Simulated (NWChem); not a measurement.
C₂H₄BNO₂; SMILES OB1COC=N1

```xyz
10

O     -0.0329     2.1360     0.0000
B     -0.0400     0.7858     0.0000
C      1.1831    -0.2473     0.0000
O      0.4894    -1.5069     0.0000
C     -0.8181    -1.2211     0.0000
N     -1.2450    -0.0172     0.0000
H      0.8478     2.5207     0.0000
H      1.8341    -0.2132     0.8891
H      1.8341    -0.2132    -0.8891
H     -1.4429    -2.1254     0.0000
```
Atoms are numbered in this order, from 1.

Program: NWChem. Coordinates come from a PBE0/def2-SVP optimisation. B3LYP is NWChem's, with the RPA form of VWN correlation. Total energies of different functionals are on different scales.

```
level                                  energy (Ha)  highest occupied level (eV)  orbital gap (eV)  dipole (D)
-------------------------------------  -----------  ---------------------------  ----------------  ----------
PBE/def2-TZVP                            -308.5007                          [?]               [?]        3.18
B3LYP/def2-TZVP                          -308.8638                        -7.47              6.55        3.21
CAM-B3LYP/def2-TZVP                      -308.7310                        -9.17              9.64        3.27
PW6B95/def2-TZVP                         -309.2306                        -7.84              7.21        3.17
LDA (Slater exchange, VWN5)/def2-TZVP    -306.3751                        -6.34              4.39        3.30
```

Task: Some entries are withheld; supply them.

Result: 
- PBE/def2-TZVP, highest occupied level (eV): -6.18
- PBE/def2-TZVP, orbital gap (eV): 4.50
